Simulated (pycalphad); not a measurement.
## Freezing of Mg-Zn-Cu alloys with rising Zn

CALPHAD calculation (pycalphad, COST 507 light-alloy database (1999)), 1 atm. The database dates from 1999; later assessments differ in places, in temperatures and in the compounds included. Phase fractions are per mole of atoms.

Scheil-Gulliver runs (no diffusion in the solid, steps of 2 K) beside full equilibrium.

```csv
alloy,liquidus (K),"Scheil, half solid (K)","Scheil, 80 % solid (K)","Scheil, invariant end (K)",liquid left at that end,equilibrium solidus (K)
Mg-1.8Zn-9.29Cu (at.%),824,741,at the invariant end,713,0.21,714
Mg-2.7Zn-9.29Cu (at.%),816,731,at the invariant end,714,0.32,714
Mg-5.4Zn-9.29Cu (at.%),794,at the invariant end,at the invariant end,713,0.65,714
```
